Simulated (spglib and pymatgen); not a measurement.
Simulated powder pattern, Co Kα, λ = 1.79026 Å (kinematic, ideal powder, no thermal factors, no anomalous dispersion; the 14 strongest lines at most, above 1 %, up to 2θ = 90°):

```
2θ (°)  I/Imax (%)
------  ----------
18.36           11
26.07           55
32.08           56
37.21          100
41.79          5.3
46.00           24
53.63           70
60.58           11
63.88           23
67.08           24
73.28           13
79.29           11
85.17          6.3
88.10           10
```

Question: Which structure gives this pattern?
(A) Cs2NdAgBr6, Fm-3m (No. 225), a = b = c = 11.5529 Å, α = β = γ = 90.00°
(B) Cs2KInBr6, Fm-3m (No. 225), a = b = c = 11.7725 Å, α = β = γ = 90.00°
(C) Cs2InAgCl6, Fm-3m (No. 225), a = b = c = 10.6804 Å, α = β = γ = 90.00°
(D) Cs2InAgBr6, Fm-3m (No. 225), a = b = c = 11.2240 Å, α = β = γ = 90.00°

Answer: D, Cs2InAgBr6, Fm-3m (No. 225), a = b = c = 11.2240 Å, α = β = γ = 90.00°

Other candidates: Cs2KInBr6, DFT-relaxed, Materials Project mp-1113046; Cs2InAgCl6, DFT-relaxed, Materials Project mp-1096926; Cs2NdAgBr6, DFT-relaxed, Materials Project mp-1112944.

The structure is the DFT-relaxed one (GGA, GGA+U or r2SCAN) of Materials Project entry mp-1113554. By spglib and pymatgen, symprec 0.01 Å.
